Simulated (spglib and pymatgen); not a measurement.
Yb(SiPd)2 in I4/mmm

Space group I4/mmm (No. 139); a = b = 4.224 Å, c = 9.819 Å, α = β = γ = 90.00°

```csv
atom,site,symmetry,x,y,z
Yb,2a,4/mmm,0.0000,0.0000,0.0000
Si,4e,4mm,0.0000,0.0000,0.3798
Pd,4d,-4m2,0.0000,0.5000,0.2500
```

Question: Expand the sites to the full conventional cell.

Answer: 10 atoms, in fractional coordinates:

```json
[
 {"atom": "Yb", "x": "0.0000", "y": "0.0000", "z": "0.0000"},
 {"atom": "Yb", "x": "0.5000", "y": "0.5000", "z": "0.5000"},
 {"atom": "Si", "x": "0.0000", "y": "0.0000", "z": "0.3798"},
 {"atom": "Si", "x": "0.0000", "y": "0.0000", "z": "0.6202"},
 {"atom": "Si", "x": "0.5000", "y": "0.5000", "z": "0.1202"},
 {"atom": "Si", "x": "0.5000", "y": "0.5000", "z": "0.8798"},
 {"atom": "Pd", "x": "0.0000", "y": "0.5000", "z": "0.2500"},
 {"atom": "Pd", "x": "0.0000", "y": "0.5000", "z": "0.7500"},
 {"atom": "Pd", "x": "0.5000", "y": "0.0000", "z": "0.2500"},
 {"atom": "Pd", "x": "0.5000", "y": "0.0000", "z": "0.7500"}
]
```

Coordinates from mp-4633 of the Materials Project (computed, not measured). Analysis: spglib and pymatgen, 0.01 Å.
